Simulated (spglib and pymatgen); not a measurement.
Total pair distribution g(r) of the ideal crystal, all pairs weighted alike, broadened by a Gaussian of σ = 0.08 Å:

(r (Å), g(r)): (1.2, 0.00); (1.3, 0.07); (1.4, 0.61); (1.5, 1.07); (1.6, 0.40); (1.7, 0.03); (1.8, 0.00); (1.9, 0.13); (2.0, 1.16); (2.1, 2.19); (2.2, 0.88); (2.3, 0.21); (2.4, 0.93); (2.5, 2.34); (2.6, 1.65); (2.7, 0.29); (2.8, 0.41); (2.9, 1.18); (3.0, 1.37); (3.1, 1.96); (3.2, 1.26); (3.3, 0.60); (3.4, 0.72); (3.5, 1.65); (3.6, 2.12); (3.7, 0.77); (3.8, 0.46); (3.9, 0.78); (4.0, 0.51); (4.1, 0.93); (4.2, 1.07); (4.3, 0.75); (4.4, 0.78); (4.5, 0.60); (4.6, 0.78); (4.7, 1.67); (4.8, 1.49); (4.9, 0.43); (5.0, 0.75); (5.1, 1.24); (5.2, 1.01); (5.3, 1.37); (5.4, 0.85); (5.5, 0.59); (5.6, 1.15); (5.7, 1.41); (5.8, 0.99); (5.9, 1.10); (6.0, 0.97)

To which candidate does the pair distribution belong?
A. PrNi2B2C, I4/mmm (No. 139), a = b = 3.7133 Å, c = 9.9198 Å, α = β = γ = 90.00°
B. YNiBC, P4/nmm, origin choice 1 (No. 129), a = b = 3.5901 Å, c = 7.5435 Å, α = β = γ = 90.00°
C. CeNi2B2C, I4/mmm (No. 139), a = b = 3.6306 Å, c = 10.1860 Å, α = β = γ = 90.00°

B, YNiBC, P4/nmm, origin choice 1 (No. 129), a = b = 3.5901 Å, c = 7.5435 Å, α = β = γ = 90.00°

Other candidates: PrNi2B2C, DFT-relaxed, Materials Project mp-6140; CeNi2B2C, DFT-relaxed, Materials Project mp-10860.

Coordinates from mp-612670 of the Materials Project (computed, not measured). (spglib and pymatgen; tolerance 0.01 Å.)
